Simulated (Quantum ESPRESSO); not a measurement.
```
InLiRb2F6
1.0
    0.00000     4.28455     4.28455
    4.28455     0.00000     4.28455
    4.28455     4.28455     0.00000
Rb Li In F
2 1 1 6
Direct
  0.25000   0.25000   0.25000
  0.75000   0.75000   0.75000
  0.50000   0.50000   0.50000
  0.00000   0.00000   0.00000
  0.24715   0.24715   0.75285
  0.75285   0.75285   0.24715
  0.75285   0.24715   0.24715
  0.24715   0.75285   0.75285
  0.24715   0.75285   0.24715
  0.75285   0.24715   0.75285
```
Geometry: a computed entry of the Materials Project; it was not checked against measured cells. It is Rb2LiInF6 in Fm-3m; whether this form has been observed was not checked. Stability against distortions was not tested.

A lattice sum over point charges, one formal value an element (Rb +1, Li +1, In +3, F -1), with no Sternheimer factor, costs far less than a self-consistent run. Taken along the main axis of each site's self-consistent tensor, it gives:

| site | V along that axis, point charges (a.u.) |
|---|---|
| F (atoms 5, 6, 7, 8, 9, 10) | 0.083 |

Task: How do the values of PBE PAW (JTH datasets; density from pw.x of a modified build of Quantum ESPRESSO, gradients reconstructed from it by a script) compare?

Result: 
| site | Vzz, PAW (a.u.) | PAW over point charges |
|---|---|---|
| F | 0.934 | 11 |
  Cores are frozen. Against all-electron runs on small test molecules, this scheme's |Vzz| missed by −6 to +4 % (−29 % in KF) on F.
